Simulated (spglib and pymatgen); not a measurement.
```
CELL_PARAMETERS angstrom
      2.93899     1.69682     5.02360
     -2.93899     1.69682     5.02360
      0.00000    -3.39365     5.02360
ATOMIC_POSITIONS crystal
  Co 0.63659 0.63659 0.63659
  Co 0.36341 0.36341 0.36341
  Co 0.00000 0.00000 0.50000
  Co 0.50000 0.00000 0.00000
  Co 0.00000 0.50000 0.00000
  Sb 0.00000 0.00000 0.00000
  O  0.76383 0.76383 0.23098
  O  0.23617 0.23617 0.76902
  O  0.23098 0.76383 0.76383
  O  0.76902 0.23617 0.23617
  O  0.76383 0.23098 0.76383
  O  0.23617 0.76902 0.23617
  O  0.76273 0.76273 0.76273
  O  0.23727 0.23727 0.23727
```

Problem. Determine the space group and list the independent atoms.

Solution. Trigonal, point group -3m, Pearson symbol hR14; the primitive cell holds 14 atoms. Sites, in one of the equivalent choices of origin:

Space group R-3m, hexagonal axes (No. 166); a = b = 5.8780 Å, c = 15.0708 Å, α = β = 90.00°, γ = 120.00°

```csv
atom,site,symmetry,x,y,z
Co,6c,3m,0.0000,0.0000,0.3634
Co,9d,.2/m,0.5000,0.5000,0.5000
Sb,3a,-3m,0.0000,0.0000,0.0000
O,18h,.m,0.1557,0.3114,0.0805
O,6c,3m,0.0000,0.0000,0.2373
```

The structure is the DFT-relaxed one (GGA, GGA+U or r2SCAN) of Materials Project entry mp-33332. Analysis: spglib and pymatgen, 0.01 Å.
